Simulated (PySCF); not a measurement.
Gas-phase reaction: 3 InH2Cl = InCl + 2 InH3 + 2 Cl

Method: PySCF energies (xtb for GFN2) plus ideal-gas RRHO corrections (1 bar). † marks an energy on the PBE0/def2-TZVP geometry and frequencies; other levels use their own. MP2 and CCSD(T) freeze the core. Open shells (unrestricted): Cl (multiplicity 2); the rest are closed-shell singlets. GFN2 has no spin-polarisation term. Spin-orbit splitting is ignored; it lowers the true energy and changes the entropy of Cl. In: scalar-relativistic def2 core potential, no spin-orbit coupling. InH2Cl, InH3: computed as isolated molecules; such fragments, hydroxides, amides, oligomers or adducts are transient or little studied in the gas. MP2 isn't extrapolated to the basis-set limit. CCSD(T) isn't extrapolated to the basis-set limit.

| level | ΔH°(298 K), kJ |
|---|---|
| BLYP/def2-TZVP† | [?] |
| CCSD(T)/def2-TZVPP† | 573 |
| GFN2-xTB | 556 |
| HF/def2-TZVP† | 451 |
| MP2/def2-SVP† | 576 |
| MP2/def2-TZVPP† | 604 |
| PBE/def2-SVP | 587 |
| PBE/def2-TZVP† | [?] |
| PBE0/def2-TZVP | [?] |
| r2SCAN/def2-TZVP† | [?] |

**Question.** Fill in the missing entries.

**Answer.** 
- BLYP/def2-TZVP†, ΔH°(298 K), kJ: 531
- PBE/def2-TZVP†, ΔH°(298 K), kJ: 592
- PBE0/def2-TZVP, ΔH°(298 K), kJ: 593
- r2SCAN/def2-TZVP†, ΔH°(298 K), kJ: 610
